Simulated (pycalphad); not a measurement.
Source of the numbers: pycalphad with the COST 507 light-alloy database (1999); pressure 1 atm. No gas phase is included, though pure Mg would boil below 1650 K. The database dates from 1999; later assessments differ in places, in temperatures and in the compounds included. Diffusion is slow at the low end, where real alloys seldom reach equilibrium.

**Question.** How does the equilibrium phase assembly of Al-0.31Mn-1.91Mg (at.%) change on cooling from 1650 K to 350 K?

**Answer.** 
```json
[
 {"T (K)": "923.9", "phases above": "liquid", "phases below": "fcc + liquid"},
 {"T (K)": "904.8", "phases above": "fcc + liquid", "phases below": "fcc"},
 {"T (K)": "861.7", "phases above": "fcc", "phases below": "AL6MN + fcc"},
 {"T (K)": "516.4", "phases above": "AL6MN + fcc", "phases below": "AL12MN + AL6MN + fcc"},
 {"T (K)": "512.5", "phases above": "AL12MN + AL6MN + fcc", "phases below": "AL12MN + fcc"},
 {"T (K)": "402.2", "phases above": "AL12MN + fcc", "phases below": "AL12MN + ALMG_BETA + fcc"}
]
```
Changes were sought between steps of 25 K, so a narrower field can be missed.

Database names, with the compositions (at.%) that they take in these runs: AL6MN: Al 86 Mn 14; AL12MN: Al 92 Mn 8; ALMG_BETA: Al 61 Mg 39.
